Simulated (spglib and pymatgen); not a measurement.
**TiCrAgS4: one structure**

An unreduced description of a crystal follows.

```
CELL_PARAMETERS angstrom
      1.27821    -2.78246    -1.65808
      0.47587    -5.03681     5.16285
     -5.80489    -2.63656     3.60589
ATOMIC_POSITIONS crystal
  Ag 0.60506 0.08707 0.53330
  Cr 0.62636 0.31837 0.80720
  S  0.27950 0.76442 0.55953
  S  0.26606 0.29082 0.05905
  S  0.95445 0.38922 0.53423
  S  0.94973 0.87838 0.01395
  Ti 0.57876 0.86308 0.25671
```

Q: Determine the space group and list the independent atoms.

A: Monoclinic, point group m, Pearson symbol mS14; the primitive cell holds 7 atoms. Sites, in one of the equivalent choices of origin:

Space group Cm (No. 8); a = 14.031 Å, b = 3.482 Å, c = 5.959 Å, α = 90.00°, β = 114.08°, γ = 90.00°

```json
[
 {"atom": "Ti", "site": "2a", "symmetry": "m", "x": "0.2512", "y": "0.5000", "z": "0.7810"},
 {"atom": "Cr", "site": "2a", "symmetry": "m", "x": "0.2483", "y": "0.0000", "z": "0.2305"},
 {"atom": "Ag", "site": "2a", "symmetry": "m", "x": "0.0009", "y": "0.5000", "z": "0.5044"},
 {"atom": "S", "site": "2a", "symmetry": "m", "x": "0.1362", "y": "0.5000", "z": "0.9787"},
 {"atom": "S", "site": "2a", "symmetry": "m", "x": "0.3649", "y": "0.0000", "z": "0.0238"},
 {"atom": "S", "site": "2a", "symmetry": "m", "x": "0.1491", "y": "0.0000", "z": "0.4782"},
 {"atom": "S", "site": "2a", "symmetry": "m", "x": "0.3494", "y": "0.5000", "z": "0.5035"}
]
```

Structure: Materials Project mp-1238875, relaxed with DFT. Analysis: spglib and pymatgen, 0.01 Å.
